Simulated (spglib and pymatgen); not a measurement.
```yaml
crystal:
  lattice:
    - [0.00000, 6.11343, 6.11343]
    - [6.11343, 0.00000, 6.11343]
    - [6.11343, 6.11343, 0.00000]
  atoms:
    - { symbol: Cs, position: [0.75000, 0.75000, 0.75000] }
    - { symbol: Cs, position: [0.25000, 0.25000, 0.25000] }
    - { symbol: In, position: [0.50000, 0.50000, 0.50000] }
    - { symbol: Ga, position: [0.00000, 0.00000, 0.00000] }
    - { symbol: I, position: [0.74371, 0.25629, 0.25629] }
    - { symbol: I, position: [0.25629, 0.74371, 0.74371] }
    - { symbol: I, position: [0.25629, 0.74371, 0.25629] }
    - { symbol: I, position: [0.74371, 0.25629, 0.74371] }
    - { symbol: I, position: [0.25629, 0.25629, 0.74371] }
    - { symbol: I, position: [0.74371, 0.74371, 0.25629] }
```

Task: Give the reciprocal lattice vectors (with 2π) and the volume of the Brillouin zone.

Result: rows in 1/Å:
```
-0.5139   0.5139   0.5139
 0.5139  -0.5139   0.5139
 0.5139   0.5139  -0.5139
```

Zone volume 0.5428 Å⁻³.

Task: Reduce the Γ-centred 3×3×3 Monkhorst–Pack mesh by symmetry and time reversal: how many points are left?

Result: 4 of 27.

Task: Give a standard band path and its points in this reciprocal basis.

Result: One answer among several that fit: the path of Hinuma et al. (seekpath, lattice type cF2): Γ–X, X–U, K–Γ, Γ–L, L–W, W–X.

```tsv
point	k1	k2	k3
Γ	0.0000	0.0000	0.0000
X	0.5000	0.0000	0.5000
U	0.6250	0.2500	0.6250
K	0.3750	0.3750	0.7500
L	0.5000	0.5000	0.5000
W	0.5000	0.2500	0.7500
```

The structure is the DFT-relaxed one (GGA, GGA+U or r2SCAN) of Materials Project entry mp-1113095. Worked out with spglib and pymatgen to 0.01 Å.
